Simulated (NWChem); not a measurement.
Molecule: C3H6Si; SMILES C#CC[SiH3]

Results from NWChem. Medium grid unless said otherwise, to which SCAN and Minnesota functionals are sensitive. Geometry: optimised at B3LYP/6-31G* (spherical d). Hybrids' shares of exact exchange are those that their runs print; pure functionals count as 0. The functionals differ in more than this share.

```csv
row,share of exact exchange,orbital gap (eV)
PBE/def2-TZVP,0.00,5.95
r2SCAN/def2-TZVP,0.00,6.58
B3LYP/def2-TZVP,0.20,7.48
PW6B95/def2-TZVP,0.28,withheld
Hartree-Fock/def2-TZVP,1.00,13.24
```

Fit a straight line of the last column on the one before it, predict the withheld value, and compare with the run.


1. Means of the 4 shown rows: x = 0.300, y = 8.312. Slope Σ(x − x̄)(y − ȳ)/Σ(x − x̄)² = 4.761/0.6800 = 7.001; intercept 6.212.
2. The shown rows scatter about the line by 0.236 (root mean square); the largest residual is +0.37, at r2SCAN/def2-TZVP.
3. At x = 0.28 (PW6B95/def2-TZVP; inside the shown range) the line gives 8.17.
4. The run gives 8.00, -0.17 from the line, 0.7 times the scatter.
